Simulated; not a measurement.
# The 1T-CaClI bilayer (AA) between two gates

How do the bands of the 1T-CaClI bilayer (AA) follow a displacement field between two gates?

Calculated with an electronic-structure code; plane-wave DFT, PBE-D3(BJ), built-in PAW.

Report form: the programs' logs are mostly left out.

### Step 1. Set-up

The cell holds 6 atoms: 2 I, 2 Ca and 2 Cl. Its edges and angles: a = 4.156 Å, b = 4.156 Å, c = 50.196 Å, α = 90.0°, β = 90.0°, γ = 120.0°. Regions: layer 1: 1T-CaClI, 3 atoms (1 I, 1 Ca and 1 Cl); layer 2: 1T-CaClI, 3 atoms (1 I, 1 Ca and 1 Cl). Vacuum lies along c.

### Step 2. Relaxing the slab

The starting cell is a guess, so the in-plane lattice and the atoms are relaxed first, with the slab cut off from its images along the normal.

File input.yaml:

```yaml
crystal:
  lattice:
    - [4.156226, 0.0, 0.0]
    - [-2.078113, 3.5993972999, 0.0]
    - [0.0, 0.0, 50.1955016889]
  atoms:
    - { symbol: I, position: [0.6666666667, 0.3333333333, 0.4044187092] }
    - { symbol: Ca, position: [0.0, 0.0, 0.4429495851] }
    - { symbol: Cl, position: [0.3333333333, 0.6666666667, 0.4681246337] }
    - { symbol: I, position: [0.6666666667, 0.3333333333, 0.5318753663] }
    - { symbol: Ca, position: [0.0, 0.0, 0.5704062422] }
    - { symbol: Cl, position: [0.3333333333, 0.6666666667, 0.5955812908] }
  periodic: [true, true, false]
kpoints:
  mp_grid: { grid: [12, 12, 1] }
hamiltonian:
  xc: pbe
  dispersion: d3bj
scf:
  occupations: { method: fermi_dirac, width: 0.05 }
  convergence: { dr2_threshold: 1.0e-09 }
relax:
  f_tol: 0.004
  max_steps: 90
  cell: {}
output:
  write_potential: true
  write_density: true
  volumetric_format: npy
```

The run is started by

```
$ dft run input.yaml --threads 4 --pin off --max-ram 6144MiB --backend cpu --events-out ev --progress --plain --runs-dir out
```

Wall time 93 s (4 threads of Intel Xeon Platinum 8488C (Sapphire Rapids), shared host); peak memory 1.4 GiB.

The steps of the relaxation:

| step | energy less that of the first step (eV) | largest force component (eV/Å) | volume (Å³) |
| --- | --- | --- | --- |
| 1 | 0.0000 | 0.3405 | 750.92 |
| 2 | -0.0415 | 0.1978 | 768.78 |
| 3 | -0.0570 | 0.0544 | 778.60 |
| 4 | -0.0581 | 0.0584 | 789.23 |
| 5 | -0.0590 | 0.0093 | 787.80 |
| 6 | -0.0591 | 0.0014 | 787.43 |
| 7* | -0.0596 | 0.0014 | 787.43 |

Relaxation steps marked * repeat the geometry before them on a plane-wave basis chosen anew for their cell, so energy and pressure can jump there.

The run keeps the 6 symmetry operations that it works with, so distortions that break them were not tested.

| cell as run | before | after | change |
| --- | --- | --- | --- |
| a (Å) | 4.156 | 4.256 | +2.4 % |
| b (Å) | 4.156 | 4.256 | +2.4 % |

The atoms that moved most (Å, along periodic axes as changes of fractional coordinates times the final cell, across vacuum about the mean position):

| atom | dx | dy | dz | length |
| --- | --- | --- | --- | --- |
| Ca5 | 0.000 | 0.000 | -0.058 | 0.058 |
| I1 | 0.000 | 0.000 | 0.051 | 0.051 |
| Cl3 | 0.000 | 0.000 | 0.031 | 0.031 |
| Cl6 | 0.000 | 0.000 | -0.020 | 0.020 |
| I4 | 0.000 | 0.000 | -0.011 | 0.011 |
| Ca2 | 0.000 | 0.000 | 0.007 | 0.007 |

Final coordinates:

```xyz
6
Lattice="4.2561 0.0000 0.0000 -2.1280 3.6859 0.0000 0.0000 0.0000 50.1955" Properties=species:S:1:pos:R:3
I     2.1280    1.2286   20.3513
Ca    0.0000    0.0000   22.2416
Cl    0.0000    2.4572   23.5287
I     2.1280    1.2286   26.6864
Ca    0.0000    0.0000   28.5735
Cl    0.0000    2.4572   29.8754
```

Numbers from this step:

| Quantity | Value |
| --- | --- |
| gap on the k-mesh | 3.402 eV |

The lattice constant a goes from 4.156 to 4.256 Å.

### Step 3. Gated layer, displacement field 0, start network

The slab is cut off from its images along the normal. Two sheets of opposite charge stand for the gates, so the stack stays neutral in a displacement field; barriers ahead of the sheets keep electrons from leaking to them. The uncharged case sets the zero.

The cell differs from the one that the last finished run ended in (c 50.196 → 49.124 Å).

File input.yaml:

```yaml
crystal:
  lattice:
    - [4.2560737732, 0.0, 0.0]
    - [-2.1280368866, 3.685868008, 0.0]
    - [0.0, 0.0, 49.1241030826]
  atoms:
    - { symbol: I, position: [0.6666666667, 0.3333333333, 0.4030607941] }
    - { symbol: Ca, position: [0.0, 0.0, 0.4415405661] }
    - { symbol: Cl, position: [0.3333333333, 0.6666666667, 0.4677417706] }
    - { symbol: I, position: [0.6666666667, 0.3333333333, 0.5320228948] }
    - { symbol: Ca, position: [0.0, 0.0, 0.5704375567] }
    - { symbol: Cl, position: [0.3333333333, 0.6666666667, 0.5969392059] }
  periodic: [true, true, false]
  symmetry: { detect: true }
kpoints:
  mp_grid: { grid: [24, 24, 1] }
  band_path:
    path: [[0, 0, 0], [0.5, 0, 0], [0.33333333, 0.33333333, 0], [0, 0, 0]]
    npoints: 16
hamiltonian:
  xc: pbe
  dispersion: d3bj
scf:
  occupations: { method: fermi_dirac, width: 0.05 }
  convergence: { dr2_threshold: 1.0e-10 }
output:
  forces: true
  eigenvalues: true
  dos: { projected: true, e_range: [-3, 3], de: 0.01 }
  write_potential: true
  write_density: true
  volumetric_format: npy
  elf: true
external_charges:
  - { charge: 0, barrier: 10, axis: 3, height: 32.824, sigma: 0.25 }
  - { charge: 0, barrier: 10, axis: 3, height: 16.3, sigma: 0.25 }
```

Elapsed: 75 s, on 4 threads; peak memory 2.2 GiB.

Numbers from this step:

```yaml
gap_on_the_k_mesh: 3.403 eV
gap_along_the_path: 3.403 eV
smallest_direct_gap_along_the_path: 3.946 eV
gap_the_smaller_of_path_and_mesh: 3.403 eV
potential_beyond_the_upper_barrier_and_gate_less_the_barrier_from_the_fermi_level: 4.022 eV
```

Running mean over a fixed 2.6 Å (it still follows the layers) of the planar mean; beyond a gate it holds the 10 eV model barrier. The electron's electrostatic potential energy less the Fermi level by z:

| z (Å) | electron's electrostatic potential energy less the Fermi level (eV) |
| --- | --- |
| 4 | 14.9 |
| 5 | 14.9 |
| 6 | 14.9 |
| 7 | 14.9 |
| 8 | 14.9 |
| 9 | 14.9 |
| 10 | 14.9 |
| 11 | 14.9 |
| 12 | 14.9 |
| 13 | 14.9 |
| 14 | 14.9 |
| 15 | 14.5 |
| 16 | 11.1 |
| 17 | 7.13 |
| 18 | 3.72 |
| 19 | 1.27 |
| 20 | -1.38 |
| 21 | -3.82 |
| 22 | -4.96 |
| 23 | -2.72 |
| 24 | 0.662 |
| 25 | 1.34 |
| 26 | -0.954 |
| 27 | -3.72 |
| 28 | -5.13 |
| 29 | -4.46 |
| 30 | -0.448 |
| 31 | 3.06 |
| 32 | 5.82 |
| 33 | 9.70 |
| 34 | 13.4 |
| 35 | 14.0 |
| 36 | 14.0 |
| 37 | 14.0 |
| 38 | 14.0 |
| 39 | 14.0 |
| 40 | 14.0 |
| 41 | 14.0 |
| 42 | 14.0 |
| 43 | 14.0 |
| 44 | 14.0 |
| 45 | 14.0 |

The density of states has structure finer than the step of the table below, so its rows give means over 0.2 eV, whole bins alone (the curve runs from -3 to 2.68 eV). Peaks (eV: height): -2.64: 37.6, 2.61: 10.1.

The density of states by energy, zero at the Fermi level of the run, which the smearing sets inside the gap; means over each step:

| energy (eV) | density of states (states/eV a cell) |
| --- | --- |
| -2.8 | 5.56 |
| -2.6 | 12.9 |
| -2.4 | 4.65 |
| -2.2 | 4.04 |
| -2.0 | 1.95 |
| -1.8 | 1.46 |
| -1.6 | 0.0295 |
| -1.4 | 0 |
| -1.2 | 0 |
| -1.0 | 0 |
| -0.8 | 0 |
| -0.6 | 0 |
| -0.4 | 0 |
| -0.2 | 0 |
| 0.0 | 0 |
| 0.2 | 0 |
| 0.4 | 0 |
| 0.6 | 0 |
| 0.8 | 0 |
| 1.0 | 0 |
| 1.2 | 0 |
| 1.4 | 0 |
| 1.6 | 0.00520 |
| 1.8 | 1.88 |
| 2.0 | 2.50 |
| 2.2 | 5.28 |
| 2.4 | 4.20 |

Projected DOS per atom over height of the atomic layer and energy from the Fermi level. Layers: I Ca Cl I Ca Cl from below.

Values in states/eV, 22 rows by 6 columns, each cell a mean:
```
0.0 0.1 0.0 0.1 0.2 0.0
0.0 0.1 0.0 0.1 0.2 0.0
0.0 0.0 0.0 0.0 0.0 0.0
0.0 0.0 0.0 0.0 0.0 0.0
0.0 0.0 0.0 0.0 0.0 0.0
0.0 0.0 0.0 0.0 0.0 0.0
0.0 0.0 0.0 0.0 0.0 0.0
0.0 0.0 0.0 0.0 0.0 0.0
0.0 0.0 0.0 0.0 0.0 0.0
0.0 0.0 0.0 0.0 0.0 0.0
0.0 0.0 0.0 0.0 0.0 0.0
0.0 0.0 0.0 0.0 0.0 0.0
0.0 0.0 0.0 0.0 0.0 0.0
0.0 0.0 0.0 0.0 0.0 0.0
0.0 0.0 0.0 0.0 0.0 0.0
0.0 0.0 0.0 0.0 0.0 0.0
0.1 0.0 0.0 0.0 0.0 0.0
1.5 0.0 0.0 0.0 0.0 0.0
2.3 0.0 0.0 0.2 0.0 0.0
2.8 0.0 0.1 1.6 0.0 0.0
7.1 0.1 0.8 2.7 0.0 0.1
1.8 0.0 0.2 3.4 0.1 0.2
```
Columns: height of the atomic layer (Å) from 19.8 to 29.3 (not evenly spaced); rows upwards: energy from the Fermi level (eV) from -2.98 to 2.67.

Electronic bands along the path, in eV, zero at the Fermi level of the run, which the smearing sets inside the gap:

| point | band 31 | band 32 | band 33 | band 34 | band 35 | band 36 | band 37 | band 38 |
| --- | --- | --- | --- | --- | --- | --- | --- | --- |
| Γ | -2.19 | -2.19 | -1.69 | -1.69 | 2.25 | 2.48 | 2.48 | 2.58 |
| halfway | -2.89 | -2.54 | -2.48 | -1.99 | 2.02 | 2.48 | 2.88 | 3.01 |
| M | -3.07 | -2.73 | -2.64 | -2.24 | 1.71 | 2.18 | 3.31 | 3.54 |
| halfway | -3.09 | -3.07 | -2.68 | -2.59 | 2.10 | 2.55 | 3.07 | 3.32 |
| K | -3.16 | -3.12 | -3.11 | -2.65 | 2.62 | 2.79 | 3.08 | 3.10 |
| halfway | -2.95 | -2.71 | -2.55 | -2.21 | 2.25 | 2.59 | 2.71 | 3.06 |
| Γ | -2.19 | -2.19 | -1.69 | -1.69 | 2.25 | 2.48 | 2.48 | 2.58 |

Electrostatic potential energy in the ca plane at fractional y = 0.000, with atoms of Ca within 0.2 Å of it. With pseudopotentials it is smooth inside the atoms' cores, unlike the true potential.

Values in eV, 6 rows by 16 columns, each cell a mean:
```
 10  10  10   8   1   0   0  -3 -25 -39  -8  -1  -1  -2 -13 -42
 10  10  10   8   1   0  -1  -3  -7 -10  -4  -1  -1  -3  -5 -11
 10  10  10   8   1   0  -2  -6  -3  -3  -3  -1  -2  -6  -4  -3
 10  10  10   8   1   0  -2  -5  -3  -4  -3  -1  -1  -5  -4  -4
 10  10  10   8   1   0  -1  -3 -10 -17  -5  -1  -1  -2  -7 -18
 10  10  10   8   1   0   0  -3 -29 -44  -9  -2  -1  -2 -16 -47
```
Columns run along c (16.0 Å, from fractional 0.26 to 0.59 of the cell; values clipped at the 3rd and 97th percentile), rows up along a (4.3 Å). Atoms in or near the plane, at fractional coordinates: Ca at (0.44, 0.00), Ca at (0.57, 0.00).

Valence density in the ca plane at fractional y = 0.000, with atoms of Ca within 0.2 Å of it. It is the smooth field of the valence electrons, not physical close to the nuclei.

Values in e/Å³, 6 rows by 16 columns, each cell a mean:
```
0.0 0.0 0.0 0.0 0.0 0.0 0.0 0.1 1.3 3.0 0.1 0.0 0.0 0.0 0.4 3.4
0.0 0.0 0.0 0.0 0.0 0.0 0.1 0.1 0.1 0.2 0.1 0.0 0.0 0.1 0.1 0.2
0.0 0.0 0.0 0.0 0.0 0.0 0.1 0.3 0.1 0.1 0.2 0.1 0.1 0.3 0.2 0.1
0.0 0.0 0.0 0.0 0.0 0.0 0.1 0.3 0.1 0.1 0.2 0.1 0.1 0.2 0.2 0.1
0.0 0.0 0.0 0.0 0.0 0.0 0.0 0.1 0.3 0.5 0.1 0.0 0.0 0.1 0.1 0.6
0.0 0.0 0.0 0.0 0.0 0.0 0.0 0.0 1.7 4.0 0.2 0.0 0.0 0.0 0.5 4.6
```
Columns run along c (16.0 Å, from fractional 0.26 to 0.59 of the cell), rows up along a (4.3 Å). Atoms in or near the plane, at fractional coordinates: Ca at (0.44, 0.00), Ca at (0.57, 0.00).

ELF in the ca plane at fractional y = 0.000, with atoms of Ca within 0.2 Å of it. It is the smooth field of the valence electrons, not physical close to the nuclei.

Ten even steps from '0' (0.00) to '9' (0.85), each cell a mean:
```
00000000000000000000002999982000000000006999
00000000000000000012210589840000000112102799
00000000000000002356652023101220001456631122
00000000000000124688886200136651003788874100
00000000000000146888888411368862004888886201
00000000000000246888888511378863005888886202
00000000000000135788887310257762004788885201
00000000000000013567874100013531002578752000
00000000000000001234420257510110001234311476
00000000000000000001101799961000000001005999
00000000000000000000003999992000000000017999
```
Columns run along c (16.0 Å, from fractional 0.26 to 0.59 of the cell), rows up along a (4.3 Å). Atoms in or near the plane, at fractional coordinates: Ca at (0.44, 0.00), Ca at (0.57, 0.00).

The gap, the smaller of path and mesh, is 3.403 eV.

### Step 4. Gated layer, displacement field 0.905 V/nm

Edit input.yaml of step 3 so:

```diff
@@ -28,3 +28,2 @@
   eigenvalues: true
-  dos: { projected: true, e_range: [-3, 3], de: 0.01 }
   write_potential: true
@@ -32,5 +31,6 @@
   volumetric_format: npy
-  elf: true
 external_charges:
   - { charge: 0, barrier: 10, axis: 3, height: 32.824, sigma: 0.25 }
+  - { charge: -0.007844, axis: 3, height: 34.324, sigma: 0.5 }
   - { charge: 0, barrier: 10, axis: 3, height: 16.3, sigma: 0.25 }
+  - { charge: 0.007844, axis: 3, height: 14.8, sigma: 0.5 }
```

The job ended after 86 s (4 threads; peak memory 2 GiB; 5.6 min of CPU time).

This step gave:

```yaml
gap_on_the_k_mesh: 3.610 eV
gap_along_the_path: 3.610 eV
smallest_direct_gap_along_the_path: 4.159 eV
gap_the_smaller_of_path_and_mesh: 3.610 eV
potential_beyond_the_upper_barrier_and_gate_less_the_barrier_from_the_fermi_level: 4.547 eV
```

The electronic bands at the labelled points (eV, zero at the Fermi level of the run, which the smearing sets inside the gap):

| point | band 31 | band 32 | band 33 | band 34 | band 35 | band 36 | band 37 | band 38 |
| --- | --- | --- | --- | --- | --- | --- | --- | --- |
| Γ | -2.11 | -2.11 | -1.80 | -1.80 | 2.36 | 2.59 | 2.59 | 2.66 |
| halfway | -2.92 | -2.62 | -2.40 | -2.10 | 2.12 | 2.41 | 2.98 | 3.12 |
| M | -3.01 | -2.74 | -2.65 | -2.35 | 1.81 | 2.11 | 3.43 | 3.59 |
| halfway | -3.04 | -2.99 | -2.78 | -2.69 | 2.21 | 2.48 | 3.17 | 3.40 |
| K | -3.26 | -3.19 | -3.04 | -2.76 | 2.73 | 2.89 | 3.02 | 3.15 |
| halfway | -2.91 | -2.70 | -2.58 | -2.31 | 2.36 | 2.60 | 2.73 | 2.99 |
| Γ | -2.11 | -2.11 | -1.80 | -1.80 | 2.36 | 2.59 | 2.59 | 2.66 |

The gap, the smaller of path and mesh, is 3.610 eV.

### Step 5. Gated layer, displacement field 1.81 V/nm

Edit input.yaml of step 4 so:

```diff
@@ -33,4 +33,4 @@
   - { charge: 0, barrier: 10, axis: 3, height: 32.824, sigma: 0.25 }
-  - { charge: -0.007844, axis: 3, height: 34.324, sigma: 0.5 }
+  - { charge: -0.015687, axis: 3, height: 34.324, sigma: 0.5 }
   - { charge: 0, barrier: 10, axis: 3, height: 16.3, sigma: 0.25 }
-  - { charge: 0.007844, axis: 3, height: 14.8, sigma: 0.5 }
+  - { charge: 0.015687, axis: 3, height: 14.8, sigma: 0.5 }
```

Run time: 82 s. Hardware: 4 threads; peak memory 2 GiB; 5.4 min of CPU time.

Electronic bands along the path, in eV, zero at the Fermi level of the run, which the smearing sets inside the gap:

| point | band 31 | band 32 | band 33 | band 34 | band 35 | band 36 | band 37 | band 38 |
| --- | --- | --- | --- | --- | --- | --- | --- | --- |
| Γ | -2.02 | -2.02 | -1.89 | -1.89 | 2.45 | 2.70 | 2.70 | 2.73 |
| halfway | -2.87 | -2.67 | -2.32 | -2.20 | 2.22 | 2.36 | 3.07 | 3.22 |
| M | -2.96 | -2.82 | -2.57 | -2.45 | 1.91 | 2.06 | 3.53 | 3.58 |
| halfway | -2.98 | -2.91 | -2.87 | -2.79 | 2.32 | 2.43 | 3.26 | 3.41 |
| K | -3.34 | -3.23 | -2.98 | -2.84 | 2.82 | 2.97 | 2.99 | 3.12 |
| halfway | -2.85 | -2.75 | -2.52 | -2.41 | 2.47 | 2.55 | 2.83 | 2.93 |
| Γ | -2.02 | -2.02 | -1.89 | -1.89 | 2.45 | 2.70 | 2.70 | 2.73 |

The gap, the smaller of path and mesh, is 3.802 eV.

### Step 6. Gated layer, displacement field 2.71 V/nm

Edit input.yaml of step 5 so:

```diff
@@ -33,4 +33,4 @@
   - { charge: 0, barrier: 10, axis: 3, height: 32.824, sigma: 0.25 }
-  - { charge: -0.015687, axis: 3, height: 34.324, sigma: 0.5 }
+  - { charge: -0.023531, axis: 3, height: 34.324, sigma: 0.5 }
   - { charge: 0, barrier: 10, axis: 3, height: 16.3, sigma: 0.25 }
-  - { charge: 0.015687, axis: 3, height: 14.8, sigma: 0.5 }
+  - { charge: 0.023531, axis: 3, height: 14.8, sigma: 0.5 }
```

Elapsed: 77 s, on 4 threads; peak memory 2 GiB; 5.1 min of CPU time.

The gap, the smaller of path and mesh, is 3.863 eV.

### Step 7. Gated layer, displacement field 3.62 V/nm

Edit input.yaml of step 6 so:

```diff
@@ -28,2 +28,3 @@
   eigenvalues: true
+  dos: { projected: true, e_range: [-3, 3], de: 0.01 }
   write_potential: true
@@ -31,6 +32,7 @@
   volumetric_format: npy
+  elf: true
 external_charges:
   - { charge: 0, barrier: 10, axis: 3, height: 32.824, sigma: 0.25 }
-  - { charge: -0.023531, axis: 3, height: 34.324, sigma: 0.5 }
+  - { charge: -0.031375, axis: 3, height: 34.324, sigma: 0.5 }
   - { charge: 0, barrier: 10, axis: 3, height: 16.3, sigma: 0.25 }
-  - { charge: 0.023531, axis: 3, height: 14.8, sigma: 0.5 }
+  - { charge: 0.031375, axis: 3, height: 14.8, sigma: 0.5 }
```

Run time: 87 s. Hardware: 4 threads; peak memory 2.2 GiB; 5.7 min of CPU time.

The gap, the smaller of path and mesh, is 3.732 eV.

### Step 8. Gated layer, displacement field -1.81 V/nm

Edit input.yaml of step 7 so:

```diff
@@ -35,4 +35,4 @@
   - { charge: 0, barrier: 10, axis: 3, height: 32.824, sigma: 0.25 }
-  - { charge: -0.031375, axis: 3, height: 34.324, sigma: 0.5 }
+  - { charge: 0.015687, axis: 3, height: 34.324, sigma: 0.5 }
   - { charge: 0, barrier: 10, axis: 3, height: 16.3, sigma: 0.25 }
-  - { charge: 0.031375, axis: 3, height: 14.8, sigma: 0.5 }
+  - { charge: -0.015687, axis: 3, height: 14.8, sigma: 0.5 }
```

It took 75 s on 4 threads; peak memory 2.2 GiB; 4.9 min of CPU time.

The gap, the smaller of path and mesh, is 2.982 eV.

### Step 9. The series together

This step: plane-wave DFT, PBE-D3(BJ), built-in PAW; response to a displacement field between two gates.

The potential behind each gate is read from every run and counted from the uncharged case.

Numbers from this step:

| Property | Result |
| --- | --- |
| electrostatic distance between the gates | 10.83 Å |
| geometric distance between the gates | 19.52 Å |

Electron's potential behind the upper gate less behind the lower, less the value without field. The step of the electron's potential energy between the gates by displacement field D/eps0:

| displacement field D/eps0 (V/nm) | step of the electron's potential energy between the gates (eV) |
| --- | --- |
| -1.81 | -1.96 |
| 0.00 | 0 |
| 0.90 | 0.980 |
| 1.81 | 1.96 |
| 2.71 | 2.94 |
| 3.62 | 3.92 |

(Continued in part 2 of 2.)

[Logs are printed without paths, hosts, clocks, repeated set-up lines and the standing remarks that a program may print on its own settings, such as how far it seeks lower states.]

[Hosts, paths, dates, database ids (printed as entryN), source tags and the programs' standing remarks are cut or masked in the printed files.]

[Maps of the electrostatic potential energy from the program leave out the sawtooth potential of an applied field or a dipole correction, so their vacuum need not be flat; planar profiles and work functions include it.]

[The density of states shown here was stored with 400 of the rows of the run's finer table, so its peaks can read low, often by over a quarter, or be missed, and its means over a window can be off by a tenth or more.]
